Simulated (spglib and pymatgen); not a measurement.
## ZnFe₂(SeO₃)₄: one structure

ZnFe2(SeO3)4: monoclinic, a = 8.3369 Å, b = 8.1885 Å, c = 8.1925 Å, α = 90.00°, β = 92.24°, γ = 90.00°.

Q: Give the spacings of the planes (1 3 -1) and (-2 2 1) and the angle between them.

A: d(1 3 -1) = 2.481 Å, d(-2 2 1) = 2.774 Å, angle between normals 70.9°; both lie in the zone [518].

Q: Compute d for (-1 3 -2) and (1 3 -2) and their interplanar angle.

A: d(-1 3 -2) = 2.179 Å, d(1 3 -2) = 2.203 Å, angle between normals 30.5°; both lie in the zone [0 -2 -3].

Q: Give the spacings of the planes (3 -2 -1) and (223) and the angle between them.

A: d(3 -2 -1) = 2.231 Å, d(223) = 1.967 Å, angle between normals 93.5°; both lie in the zone [-4 -11 10].

The structure is the DFT-relaxed one (GGA, GGA+U or r2SCAN) of Materials Project entry mp-558345. (spglib and pymatgen; tolerance 0.01 Å.)
